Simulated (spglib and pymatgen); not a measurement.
## YbB$_{12}$ in Fm-3m

Space group Fm-3m (No. 225); a = b = c = 7.5006 Å, α = β = γ = 90.00°

```
atom  site  symmetry       x       y       z
----  ----  --------  ------  ------  ------
Yb      4a      m-3m  0.0000  0.0000  0.0000
B      48i      m.m2  0.1682  0.1682  0.5000
```

Question: Decompose the zone-centre vibrations into irreducible representations and say which are IR or Raman active.

Answer: Point group m-3m, 13 atoms in the primitive cell, 39 modes. Γ = A1g + A2g + 2Eg + 2T1g + 2T2g + A2u + Eu + 4T1u + 2T2u. Acoustic: T1u. IR active: 3T1u. Raman active: A1g + 2Eg + 2T2g. Silent: A2g + 2T1g + A2u + Eu + 2T2u. (Labels as in phonopy's character tables, standard setting.)

The structure is the DFT-relaxed one (GGA, GGA+U or r2SCAN) of Materials Project entry mp-1103888. Worked out with spglib and pymatgen to 0.01 Å.
